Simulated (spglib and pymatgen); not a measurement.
# La₃AlVS₇: one structure

Input:

```cif
data_Al2La6S14V2
_chemical_formula_sum 'La6 Al2 V2 S14'
_space_group_name_H-M_alt 'P 1'
_space_group_IT_number 1
_cell_length_a 10.25070
_cell_length_b 10.25070
_cell_length_c 5.98484
_cell_angle_alpha 90.000
_cell_angle_beta 90.000
_cell_angle_gamma 120.000
loop_
_space_group_symop_operation_xyz
  'x, y, z'
loop_
_atom_site_label
_atom_site_type_symbol
_atom_site_fract_x
_atom_site_fract_y
_atom_site_fract_z
_atom_site_occupancy
La1 La 0.37311 0.23452 0.72820 1
La2 La 0.13859 0.37311 0.22820 1
La3 La 0.76548 0.13859 0.72820 1
La4 La 0.62689 0.76548 0.22820 1
La5 La 0.86141 0.62689 0.72820 1
La6 La 0.23452 0.86141 0.22820 1
Al1 Al 0.66667 0.33333 0.15017 1
Al2 Al 0.33333 0.66667 0.65017 1
V1 V 0.00000 0.00000 0.51280 1
V2 V 0.00000 0.00000 0.01280 1
S1 S 0.66667 0.33333 0.52117 1
S2 S 0.33333 0.66667 0.02117 1
S3 S 0.51831 0.10128 0.00605 1
S4 S 0.41703 0.51831 0.50605 1
S5 S 0.89872 0.41703 0.00605 1
S6 S 0.48169 0.89872 0.50605 1
S7 S 0.58297 0.48169 0.00605 1
S8 S 0.10128 0.58297 0.50605 1
S9 S 0.22477 0.14055 0.26500 1
S10 S 0.08422 0.22477 0.76500 1
S11 S 0.85945 0.08422 0.26500 1
S12 S 0.77523 0.85945 0.76500 1
S13 S 0.91578 0.77523 0.26500 1
S14 S 0.14055 0.91578 0.76500 1
```

Problem. What is the symmetry of this crystal? Give space group, standard cell and sites.

Solution. Hexagonal, point group 6, Pearson symbol hP24; the primitive cell holds 24 atoms. Sites, in one of the equivalent choices of origin:

Space group P6₃ (No. 173); a = b = 10.251 Å, c = 5.985 Å, α = β = 90.00°, γ = 120.00°

```csv
atom,site,symmetry,x,y,z
La,6c,1,0.1386,0.3731,0.2282
Al,2b,3..,0.6667,0.3333,0.1502
V,2a,3..,0.0000,0.0000,0.0128
S,2b,3..,0.3333,0.6667,0.0212
S,6c,1,0.5183,0.1013,0.0060
S,6c,1,0.2248,0.1406,0.2650
```

The structure is the DFT-relaxed one (GGA, GGA+U or r2SCAN) of Materials Project entry mp-867967. Worked out with spglib and pymatgen to 0.01 Å.
